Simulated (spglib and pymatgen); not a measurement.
Space group Fmmm (No. 69); a = 9.711 Å, b = 10.581 Å, c = 15.775 Å, α = 90.00°, β = 90.00°, γ = 90.00°

```json
[
 {"atom": "Cs", "site": "8f", "symmetry": "222", "x": "0.2500", "y": "0.2500", "z": "0.2500"},
 {"atom": "Cs", "site": "8h", "symmetry": "m2m", "x": "0.0000", "y": "0.2721", "z": "0.0000"},
 {"atom": "As", "site": "16n", "symmetry": ".m.", "x": "0.2126", "y": "0.0000", "z": "0.0759"},
 {"atom": "As", "site": "8i", "symmetry": "mm2", "x": "0.0000", "y": "0.0000", "z": "0.1523"}
]
```

### Question
Decompose the zone-centre vibrations into irreducible representations and say which are IR or Raman active.

### Answer
Point group mmm, 10 atoms in the primitive cell, 30 modes. Γ = 4Ag + 3B1g + 4B2g + 4B3g + Au + 5B1u + 4B2u + 5B3u. Acoustic: B1u + B2u + B3u. IR active: 4B1u + 3B2u + 4B3u. Raman active: 4Ag + 3B1g + 4B2g + 4B3g. Silent: Au. (Labels as in phonopy's character tables, standard setting.)

### Question
Which tensor components does the point group allow?

### Answer
```
Quantity                                                                                Value
------------------------  -------------------------------------------------------------------
Point group                                                                               mmm
Centre of inversion                                                                       yes
Chiral (Sohncke) group                                                                     no
Spontaneous polarisation                                                            forbidden
Dielectric tensor                                       3 independent; non-zero ε11, ε22, ε33
Piezoelectric tensor                                                                 all zero
Elastic tensor            9 independent; non-zero C11, C12, C13, C22, C23, C33, C44, C55, C66
```

(Cartesian frame: a along x, b in the xy plane; Voigt indices.)

Structure: Materials Project mp-15557, relaxed with DFT. By spglib and pymatgen, symprec 0.01 Å.
